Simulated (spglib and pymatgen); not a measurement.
**Tb4InIr: one structure**

This cell was written in a non-standard basis with a shifted origin.

```yaml
crystal:
  lattice:
    - [0.00000, 0.00000, -13.67307]
    - [6.83654, 0.00000, 6.83654]
    - [-6.83654, -6.83654, -13.67307]
  atoms:
    - { symbol: In, position: [0.77764, 0.70266, 0.42813] }
    - { symbol: In, position: [0.77764, 0.04066, 0.09713] }
    - { symbol: In, position: [0.44664, 0.37166, 0.42813] }
    - { symbol: In, position: [0.77764, 0.37166, 0.09713] }
    - { symbol: Ir, position: [0.33588, 0.93562, 0.54461] }
    - { symbol: Ir, position: [0.77192, 0.37166, 0.54461] }
    - { symbol: Ir, position: [0.33588, 0.37166, 0.98065] }
    - { symbol: Ir, position: [0.33588, 0.80770, 0.98065] }
    - { symbol: Tb, position: [0.75456, 0.75232, 0.14329] }
    - { symbol: Tb, position: [0.00381, 0.98950, 0.26263] }
    - { symbol: Tb, position: [0.38597, 0.75382, 0.26263] }
    - { symbol: Tb, position: [0.75456, 0.37166, 0.76263] }
    - { symbol: Tb, position: [0.75456, 0.99100, 0.76263] }
    - { symbol: Tb, position: [0.13522, 0.37166, 0.76263] }
    - { symbol: Tb, position: [0.00381, 0.75382, 0.64479] }
    - { symbol: Tb, position: [0.13522, 0.99100, 0.38197] }
    - { symbol: Tb, position: [0.14900, 0.37166, 0.95989] }
    - { symbol: Tb, position: [0.54352, 0.97714, 0.56537] }
    - { symbol: Tb, position: [0.00381, 0.37166, 0.26263] }
    - { symbol: Tb, position: [0.54352, 0.76618, 0.95989] }
    - { symbol: Tb, position: [0.54352, 0.37166, 0.56537] }
    - { symbol: Tb, position: [0.38597, 0.98950, 0.88047] }
    - { symbol: Tb, position: [0.38597, 0.37166, 0.26263] }
    - { symbol: Tb, position: [0.13522, 0.75232, 0.76263] }
```

Problem. Reduce this cell to its standard setting and name the space group.

Solution. Cubic, point group -43m, Pearson symbol cF96; the primitive cell holds 24 atoms. Sites, in one of the equivalent choices of origin:

Space group F-43m (No. 216); a = b = c = 13.673 Å, α = β = γ = 90.00°

```tsv
atom	site	symmetry	x	y	z
Tb	16e	.3m	0.6514	0.6514	0.6514
Tb	24f	2.mm	0.0000	0.0000	0.1911
Tb	24g	2.mm	0.0597	0.2500	0.2500
In	16e	.3m	0.4173	0.4173	0.4173
Ir	16e	.3m	0.8590	0.8590	0.8590
```

Structure: Materials Project mp-604378, relaxed with DFT. Worked out with spglib and pymatgen to 0.01 Å.
